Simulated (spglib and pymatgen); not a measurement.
# Lu5Bi3 in Pnma

```cif
data_Bi12Lu20
_chemical_formula_sum 'Lu20 Bi12'
_space_group_name_H-M_alt 'Pnma'
_space_group_IT_number 62
_space_group_name_Hall '-P 2ac 2n'
_cell_length_a 8.06052
_cell_length_b 9.28468
_cell_length_c 11.72859
_cell_angle_alpha 90.000
_cell_angle_beta 90.000
_cell_angle_gamma 90.000
loop_
_space_group_symop_operation_xyz
  'x, y, z'
  '-x, -y, -z'
  '-x+1/2, -y, z+1/2'
  'x+1/2, y, -z+1/2'
  'x+1/2, -y+1/2, -z+1/2'
  '-x+1/2, y+1/2, z+1/2'
  '-x, y+1/2, -z'
  'x, -y+1/2, z'
loop_
_atom_site_label
_atom_site_type_symbol
_atom_site_symmetry_multiplicity
_atom_site_Wyckoff_symbol
_atom_site_fract_x
_atom_site_fract_y
_atom_site_fract_z
_atom_site_occupancy
Lu1 Lu 4 c 0.02219 0.25000 0.51087 1
Lu2 Lu 4 c 0.35583 0.25000 0.28310 1
Lu3 Lu 4 c 0.18623 0.25000 0.78491 1
Lu4 Lu 8 d 0.19211 0.06764 0.05972 1
Bi1 Bi 4 c 0.09791 0.75000 0.04240 1
Bi2 Bi 8 d 0.06542 0.00370 0.32544 1
```

Question: Decompose the zone-centre vibrations into irreducible representations and say which are IR or Raman active.

Answer: Point group mmm, 32 atoms in the primitive cell, 96 modes. Γ = 14Ag + 10B1g + 14B2g + 10B3g + 10Au + 14B1u + 10B2u + 14B3u. Acoustic: B1u + B2u + B3u. IR active: 13B1u + 9B2u + 13B3u. Raman active: 14Ag + 10B1g + 14B2g + 10B3g. Silent: 10Au. (Labels as in phonopy's character tables, standard setting.)

The structure is the DFT-relaxed one (GGA, GGA+U or r2SCAN) of Materials Project entry mp-1210607. Worked out with spglib and pymatgen to 0.01 Å.
